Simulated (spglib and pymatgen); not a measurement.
```cif
data_O2Os2P2Pr2
_chemical_formula_sum 'Pr2 P2 Os2 O2'
_space_group_name_H-M_alt 'P4/nmm :1'
_space_group_IT_number 129
_space_group_name_Hall 'P 4ab 2ab -1ab'
_cell_length_a 4.07528
_cell_length_b 4.07528
_cell_length_c 8.35243
_cell_angle_alpha 90.000
_cell_angle_beta 90.000
_cell_angle_gamma 90.000
loop_
_space_group_symop_operation_xyz
  'x, y, z'
  '-y+1/2, x+1/2, z'
  '-x, -y, z'
  'y+1/2, -x+1/2, z'
  'x+1/2, -y+1/2, -z'
  '-y, -x, -z'
  '-x+1/2, y+1/2, -z'
  'y, x, -z'
  '-x+1/2, -y+1/2, -z'
  'y, -x, -z'
  'x+1/2, y+1/2, -z'
  '-y, x, -z'
  '-x, y, z'
  'y+1/2, x+1/2, z'
  'x, -y, z'
  '-y+1/2, -x+1/2, z'
loop_
_atom_site_label
_atom_site_type_symbol
_atom_site_symmetry_multiplicity
_atom_site_Wyckoff_symbol
_atom_site_fract_x
_atom_site_fract_y
_atom_site_fract_z
_atom_site_occupancy
Pr1 Pr 2 c 0.50000 0.00000 0.14336 1
P1 P 2 c 0.00000 0.50000 0.35827 1
Os1 Os 2 b 0.50000 0.50000 0.50000 1
O1 O 2 a 0.00000 0.00000 0.00000 1
```

Question: What layers does a cut along (101) meet, and what is the surface unit cell?

Answer: Surface mesh 4.075 Å × 9.294 Å, angle 90.0°, area 37.87 Å². The stacking repeats (up to a lateral shift) every 3.663 Å. Layers (atoms within 0.1 Å grouped), per mesh:

```json
[
 {"layer": "1", "height (Å)": "0.00", "atoms": "P", "gap to next (Å)": "0.52"},
 {"layer": "2", "height (Å)": "0.52", "atoms": "O Os", "gap to next (Å)": "0.53"},
 {"layer": "3", "height (Å)": "1.04", "atoms": "Pr", "gap to next (Å)": "0.78"},
 {"layer": "4", "height (Å)": "1.83", "atoms": "Pr", "gap to next (Å)": "0.53"},
 {"layer": "5", "height (Å)": "2.35", "atoms": "O Os", "gap to next (Å)": "0.52"},
 {"layer": "6", "height (Å)": "2.87", "atoms": "P", "gap to next (Å)": "0.79"}
]
```

The structure is the DFT-relaxed one (GGA, GGA+U or r2SCAN) of Materials Project entry mp-1080083. Worked out with spglib and pymatgen to 0.01 Å.
